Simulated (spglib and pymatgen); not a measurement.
Space group R-3, hexagonal axes (No. 148); a = b = 9.2692 Å, c = 11.6126 Å, α = β = 90.00°, γ = 120.00°

```tsv
atom	site	symmetry	x	y	z
Mo	18f	1	0.0132	0.1744	0.4019
Pb	3a	-3.	0.0000	0.0000	0.0000
S	18f	1	0.0097	0.3755	0.2495
S	6c	3.	0.0000	0.0000	0.2447
```

Question: Generate every atomic position in the conventional cell.

Answer: 45 atoms, in fractional coordinates:

| atom | x | y | z |
|---|---|---|---|
| Mo | 0.0132 | 0.1744 | 0.4019 |
| Mo | 0.1589 | 0.5055 | 0.0686 |
| Mo | 0.1612 | 0.9868 | 0.4019 |
| Mo | 0.1721 | 0.6799 | 0.2648 |
| Mo | 0.1744 | 0.1612 | 0.5981 |
| Mo | 0.3201 | 0.4923 | 0.2648 |
| Mo | 0.3465 | 0.8411 | 0.0686 |
| Mo | 0.4923 | 0.1721 | 0.7352 |
| Mo | 0.4945 | 0.6535 | 0.0686 |
| Mo | 0.5055 | 0.3465 | 0.9314 |
| Mo | 0.5077 | 0.8279 | 0.2648 |
| Mo | 0.6535 | 0.1589 | 0.9314 |
| Mo | 0.6799 | 0.5077 | 0.7352 |
| Mo | 0.8256 | 0.8388 | 0.4019 |
| Mo | 0.8279 | 0.3201 | 0.7352 |
| Mo | 0.8388 | 0.0132 | 0.5981 |
| Mo | 0.8411 | 0.4945 | 0.9314 |
| Mo | 0.9868 | 0.8256 | 0.5981 |
| Pb | 0.0000 | 0.0000 | 0.0000 |
| Pb | 0.3333 | 0.6667 | 0.6667 |
| Pb | 0.6667 | 0.3333 | 0.3333 |
| S | 0.0097 | 0.3755 | 0.2495 |
| S | 0.0325 | 0.3236 | 0.5828 |
| S | 0.0422 | 0.6991 | 0.0838 |
| S | 0.2912 | 0.9675 | 0.5828 |
| S | 0.3009 | 0.3430 | 0.0838 |
| S | 0.3236 | 0.2912 | 0.4172 |
| S | 0.3430 | 0.0422 | 0.9162 |
| S | 0.3658 | 0.9903 | 0.2495 |
| S | 0.3755 | 0.3658 | 0.7505 |
| S | 0.6245 | 0.6342 | 0.2495 |
| S | 0.6342 | 0.0097 | 0.7505 |
| S | 0.6570 | 0.9578 | 0.0838 |
| S | 0.6764 | 0.7088 | 0.5828 |
| S | 0.6991 | 0.6570 | 0.9162 |
| S | 0.7088 | 0.0325 | 0.4172 |
| S | 0.9578 | 0.3009 | 0.9162 |
| S | 0.9675 | 0.6764 | 0.4172 |
| S | 0.9903 | 0.6245 | 0.7505 |
| S | 0.0000 | 0.0000 | 0.2447 |
| S | 0.0000 | 0.0000 | 0.7553 |
| S | 0.3333 | 0.6667 | 0.4220 |
| S | 0.3333 | 0.6667 | 0.9114 |
| S | 0.6667 | 0.3333 | 0.0886 |
| S | 0.6667 | 0.3333 | 0.5780 |

Coordinates from mp-555066 of the Materials Project (computed, not measured). By spglib and pymatgen, symprec 0.01 Å.
